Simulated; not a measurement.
**ZrBr2 (1T sheet): how robust is the cRPA U?**

Wanted: the sensitivity and cost of U and J for ZrBr2 (1T sheet).

Program: an electronic-structure code. Level of theory: constrained RPA on PBE, plane waves, PAW. Results are calculated unless marked as measured.

Most raw output is cut from this account.

## Step 1: The structure

The cell holds 3 atoms: 1 Zr and 2 Br. Cell: a = 3.496 Å, b = 3.496 Å, c = 30.253 Å, α = 90.0°, β = 90.0°, γ = 120.0°. Vacuum lies along c.

The structure was relaxed with PBE. The structure was generated from a model, not taken from a measurement. The runs that relaxed it are not among those shown. The program's search for lower electronic states was switched off, so nothing shows that the state found is the lowest. The default PAW set here is soft_2. Its files were made with PBE. The Coulomb interaction is cut off across the vacuum.

## Step 2: Base: Zr t2g, bands v1 to c2, 6×6×1 mesh, medium accuracy

Constrained RPA screens the interaction with every transition except those inside the target bands, which a later many-body model would treat itself.

Input file input.yaml:

```yaml
crystal:
  lattice:
    - [0.0, 2.47209695, 2.47209695]
    - [2.47209695, -2.47209695, 0.0]
    - [17.46662, 17.46662, -17.46662]
  atoms:
    - { symbol: Zr, position: [0.0, 0.0, 0.3177617107] }
    - { symbol: Br, position: [0.3333333333, 0.6666666667, 0.3809344442] }
    - { symbol: Br, position: [0.6666666667, 0.3333333333, 0.2545889772] }
  periodic: [true, true, false]
kpoints:
  mp_grid: { grid: [12, 12, 1] }
hamiltonian:
  xc: pbe
scf:
  occupations: { method: gaussian, width: 0.08 }
  n_extra_bands: 19
  max_iter: 150
  lower_state_search: "off"
output:
  crpa:
    kmesh: [6, 6, 1]
    target_bands: [v1, c2]
    projections: [{ species: Zr, l: d, shell: 4, orbitals: [dxz, dyz, dxy] }]
  local_orbitals:
    kmesh: [12, 12, 1]
    orbitals: [{ species: Zr, l: d, shell: 4, orbitals: [dxz, dyz, dxy] }]
    window: { bands: [v1, c2] }
    seedname: lo
```

On the command line:

```bash
dft run input.yaml --threads 4 --pin off --max-ram 14745MiB --backend cpu --events-out ev --progress --plain --runs-dir out
```

Run time: 96 s. Hardware: 4 threads of Arm Neoverse V1, shared host; peak memory 1.8 GiB.

This step gave:

```yaml
u: 3.072 eV
u_prime_inter_orbital: 2.648 eV
j: 0.1874 eV
bare_v: 8.086 eV
bare_j: 0.2701 eV
stated_bound_on_u: 0.008267 eV
u_over_bare_v: 0.3799
electrons_in_the_window: 2.000
head_of_the_constrained_inverse_dielectric_matrix: 0.7014
least_eigenvalue_of_the_projection_s_overlap: 0.2933
target_functions: 3
bands_in_the_sums: 30
r_m_s_miss_of_the_model_bands: 0.006766 eV
width_of_the_target_bands: 4.175 eV
weight_of_the_projected_orbitals_in_the_window: 0.8119
```

On the Zr t2g shell, screening brings the on-site interaction from 8.1 eV down to U = 3.07 eV.

## Step 3: Changed: 9×9×1 mesh

input.yaml, as its differences from that of step 2:

```diff
@@ -21,9 +21,4 @@
   crpa:
-    kmesh: [6, 6, 1]
+    kmesh: [9, 9, 1]
     target_bands: [v1, c2]
     projections: [{ species: Zr, l: d, shell: 4, orbitals: [dxz, dyz, dxy] }]
-  local_orbitals:
-    kmesh: [12, 12, 1]
-    orbitals: [{ species: Zr, l: d, shell: 4, orbitals: [dxz, dyz, dxy] }]
-    window: { bands: [v1, c2] }
-    seedname: lo
```

Elapsed: 4.1 min, on 4 threads; peak memory 2 GiB; 16 min of CPU time.

This step gave:

| Quantity | Value |
| --- | --- |
| U | 3.087 eV |
| U prime (inter-orbital) | 2.661 eV |
| J | 0.1896 eV |
| bare V | 8.094 eV |
| bare J | 0.2720 eV |
| stated bound on U | 0.007960 eV |
| U over bare V | 0.3814 |
| electrons in the window | 2.000 |
| head of the constrained inverse dielectric matrix | 0.7263 |
| least eigenvalue of the projection's overlap | 0.2032 |
| target functions | 3 |
| bands in the sums | 30 |
| width of the target bands | 4.175 eV |
| weight of the projected orbitals in the window | 0.8119 |

On the Zr t2g shell, screening brings the on-site interaction from 8.1 eV down to U = 3.09 eV.

## Step 4: Changed: 3×3×1 mesh

input.yaml, as its differences from that of step 3:

```diff
@@ -21,3 +21,3 @@
   crpa:
-    kmesh: [9, 9, 1]
+    kmesh: [3, 3, 1]
     target_bands: [v1, c2]
```

It took 30 s on 4 threads; peak memory 1.7 GiB; 1.8 min of CPU time.

This step gave:

```
U                                                 : 3.701 eV
U prime (inter-orbital)                           : 3.139 eV
J                                                 : 0.2474 eV
bare V                                            : 9.808 eV
bare J                                            : 0.3458 eV
stated bound on U                                 : 0.01091 eV
U over bare V                                     : 0.3773
electrons in the window                           : 2.000
head of the constrained inverse dielectric matrix : 0.6512
least eigenvalue of the projection's overlap      : 0.6787
target functions                                  : 3
bands in the sums                                 : 30
width of the target bands                         : 4.175 eV
weight of the projected orbitals in the window    : 0.8119
```

On the Zr t2g shell, screening brings the on-site interaction from 9.8 eV down to U = 3.70 eV.

## Step 5: Changed: sums over states on smooth products

input.yaml, as its differences from that of step 4:

```diff
@@ -21,4 +21,8 @@
   crpa:
-    kmesh: [3, 3, 1]
+    kmesh: [6, 6, 1]
     target_bands: [v1, c2]
     projections: [{ species: Zr, l: d, shell: 4, orbitals: [dxz, dyz, dxy] }]
+    accuracy: sum_over_states
+    pair_densities: pseudo
+    n_empty_bands: 26
+    ecut_chi: 136
```

The job ended after 13 s (4 threads; peak memory 0.64 GiB; 48 s of CPU time).

This variant gives U = 3.20 eV against 3.07 eV. It is a finite sum over empty states with no bound on its error and stays out of the table below.

## Step 6: Changed: accuracy high

input.yaml, as its differences from that of step 5:

```diff
@@ -24,5 +24,2 @@
     projections: [{ species: Zr, l: d, shell: 4, orbitals: [dxz, dyz, dxy] }]
-    accuracy: sum_over_states
-    pair_densities: pseudo
-    n_empty_bands: 26
-    ecut_chi: 136
+    accuracy: high
```

Wall time 2.4 min (4 threads); peak memory 1.9 GiB; 9.1 min of CPU time.

This step gave:

- U: 3.074 eV
- U prime (inter-orbital): 2.649 eV
- J: 0.1875 eV
- bare V: 8.086 eV
- bare J: 0.2701 eV
- stated bound on U: 0.001006 eV
- U over bare V: 0.3801
- electrons in the window: 2.000
- head of the constrained inverse dielectric matrix: 0.7014
- least eigenvalue of the projection's overlap: 0.2933
- target functions: 3
- bands in the sums: 30
- width of the target bands: 4.175 eV
- weight of the projected orbitals in the window: 0.8119

On the Zr t2g shell, screening brings the on-site interaction from 8.1 eV down to U = 3.07 eV.

## Step 7: Changed: spin-orbit coupling, which the program doesn't serve

This step: constrained RPA on PBE with spin-orbit coupling, plane waves, PAW.

input.yaml, as its differences from that of step 6:

```diff
@@ -19,2 +19,5 @@
   lower_state_search: "off"
+magnetization:
+  noncollinear: true
+  spin_orbit: true
 output:
@@ -24,2 +27 @@
     projections: [{ species: Zr, l: d, shell: 4, orbitals: [dxz, dyz, dxy] }]
-    accuracy: high
```

Wall time 0.03 s (4 threads); peak memory 0.034 GiB.

The run ended with an error.

The program's message: “Error: output.crpa with magnetization.noncollinear: true — the cRPA pipeline runs scalar-band solve channels only (unpolarised or collinear) — spinor oscillator elements are not implemented; use a col …”

The fault put into this input: spin-orbit coupling, which the program doesn't serve.

## Step 8: Changed: potentials

This step: constrained RPA on PBE, plane waves, norm-conserving pseudopotentials.

input.yaml, as its differences from that of step 7:

```diff
@@ -14,2 +14,3 @@
   xc: pbe
+  pseudopotentials: { kind: nc }
 scf:
@@ -19,5 +20,2 @@
   lower_state_search: "off"
-magnetization:
-  noncollinear: true
-  spin_orbit: true
 output:
```

It took 4.3 min on 4 threads; peak memory 5 GiB; 16 min of CPU time.

This step gave:

```
U                                                 : 3.071 eV
U prime (inter-orbital)                           : 2.647 eV
J                                                 : 0.1871 eV
bare V                                            : 8.081 eV
bare J                                            : 0.2699 eV
stated bound on U                                 : 0.008306 eV
U over bare V                                     : 0.3800
electrons in the window                           : 2.000
head of the constrained inverse dielectric matrix : 0.7014
least eigenvalue of the projection's overlap      : 0.2921
target functions                                  : 3
bands in the sums                                 : 30
width of the target bands                         : 4.174 eV
weight of the projected orbitals in the window    : 0.8124
```

On the Zr t2g shell, screening brings the on-site interaction from 8.1 eV down to U = 3.07 eV.

## Step 9: Changed: PBEsol

This step: constrained RPA on PBEsol, plane waves, PAW.

input.yaml, as its differences from that of step 8:

```diff
@@ -13,4 +13,3 @@
 hamiltonian:
-  xc: pbe
-  pseudopotentials: { kind: nc }
+  xc: pbesol
 scf:
```

Run time: 92 s. Hardware: 4 threads; peak memory 1.8 GiB; 5.8 min of CPU time.

This step gave:

- U: 3.011 eV
- U prime (inter-orbital): 2.596 eV
- J: 0.1827 eV
- bare V: 7.971 eV
- bare J: 0.2640 eV
- stated bound on U: 0.007850 eV
- U over bare V: 0.3777
- electrons in the window: 2.000
- head of the constrained inverse dielectric matrix: 0.6974
- least eigenvalue of the projection's overlap: 0.2776
- target functions: 3
- bands in the sums: 30
- width of the target bands: 4.193 eV
- weight of the projected orbitals in the window: 0.8086

On the Zr t2g shell, screening brings the on-site interaction from 8.0 eV down to U = 3.01 eV.

## Step 10: Side by side

Times are wall times on 4 threads of Arm Neoverse V1, shared host, good to a factor of about two.

```
          run  bare V (eV)  U (eV)  J (eV)  bound on U (eV)  width (eV)     time
target window         8.09   3.072   0.187           0.0083        4.17     96 s
   9×9×1 mesh         8.09   3.087   0.190           0.0080        4.17  4.1 min
   3×3×1 mesh         9.81   3.701   0.247           0.0109        4.17     30 s
accuracy high         8.09   3.074   0.188           0.0010        4.17  2.4 min
   potentials         8.08   3.071   0.187           0.0083        4.17  4.3 min
       PBEsol         7.97   3.011   0.183           0.0078        4.19     92 s
```

## Step 11: What came out

* target window: U 3.07 eV, J 0.19 eV
* 9×9×1 mesh: U 3.09 eV, J 0.19 eV
* 3×3×1 mesh: U 3.70 eV, J 0.25 eV
* accuracy high: U 3.07 eV, J 0.19 eV
* potentials: U 3.07 eV, J 0.19 eV
* PBEsol: U 3.01 eV, J 0.18 eV

In words: 9×9×1 mesh moves U by +0.02 eV (within the solver's bounds, for the mean over orbitals) at 2.6 times the time. 3×3×1 mesh moves U by +0.63 eV at 0.31 times the time. Accuracy high moves U by +0.002 eV (within the solver's bounds, for the mean over orbitals). Potentials moves U by −0.001 eV (within the solver's bounds, for the mean over orbitals) at 2.7 times the time. PBEsol moves U by −0.06 eV. The printed bound covers the solver alone, not the mesh. The parent state is non-magnetic and the interaction static (zero frequency); U depends on the window and the orbitals, so it belongs to this model alone.

[Paths, hosts, dates, memory and timing lines, banners, echoed tables and standing remarks are left out of the program output.]

[Logs are printed without paths, hosts, clocks, repeated set-up lines and the standing remarks that a program may print on its own settings, such as how far it seeks lower states.]

[Runs of the session that timed out or met a known fault of the program may be left out.]

[Hosts, paths, dates, database ids (printed as entryN), source tags and the programs' standing remarks are cut or masked in the printed files.]
